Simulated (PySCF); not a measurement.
Gas-phase reaction: CHF2 + CH3 ⇌ 2 CH2F

Energies from PySCF, thermal terms from the rigid-rotor harmonic-oscillator model, ideal gas at 1 bar. † marks an energy on the PBE0/def2-TZVP geometry and frequencies. CCSD(T) freezes the core. Open shells (unrestricted): CHF2 (multiplicity 2), CH3 (multiplicity 2), CH2F (multiplicity 2). CHF2, CH2F: computed as isolated molecules; such fragments, hydroxides, amides, oligomers or adducts are transient or little studied in the gas. CCSD(T) isn't extrapolated to the basis-set limit.

BLYP/def2-TZVP† gives ΔH°(298 K) = 31 kJ.

Q: What do ωB97M-V/def2-TZVP†, PBE/def2-TZVP†, CCSD(T)/def2-TZVPP† give?

A: ωB97M-V/def2-TZVP†: 36 kJ; PBE/def2-TZVP†: 35 kJ; CCSD(T)/def2-TZVPP†: 38 kJ. For scale, ΔH°(298 K) is 31 kJ at this level, 36 kJ at ωB97M-V/def2-TZVP†, and runs from -1 to 51 kJ over the 20 levels computed.
